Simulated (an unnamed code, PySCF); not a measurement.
Constitutional and geometric isomers with formula C2H6N2O. Gas-phase values, no solvent. One relaxed conformer stands for each flexible species; it need not be the lowest. Strings in code marks are SMILES.

Quantity: electronic energy of isomers of C2H6N2O relative to `NCNC=O`, in kcal/mol.

Level 1: r2SCAN-D4/def2-TZVP (PySCF)
Level 2: frozen-core MP2/cc-pVTZ // r2SCAN-D4/def2-TZVP (unnamed code)
Level 3: B3LYP/6-31G* // r2SCAN-D4/def2-TZVP (PySCF)
Level 4: PBE/6-31G* // r2SCAN-D4/def2-TZVP (PySCF)

```tsv
species	level 1	level 2	level 3	level 4
`C/N=C(\N)O`	0.20	___	___	3.36
`[H]/N=C(\N)CO` (N–C–C–O torsion -159°, C–C–O–H torsion 72°)	9.18	8.58	14.0	14.3
`[H]/N=C(\O)NC` (C–N–C–O torsion -171°, N–C–O–H torsion -2°)	2.24	___	5.53	5.72
```

**Question.** Complete the blanks.

**Answer.** 
- `C/N=C(\N)O`, level 2: 0.46
- `C/N=C(\N)O`, level 3: 3.55
- `[H]/N=C(\O)NC` (C–N–C–O torsion -171°, N–C–O–H torsion -2°), level 2: 2.34
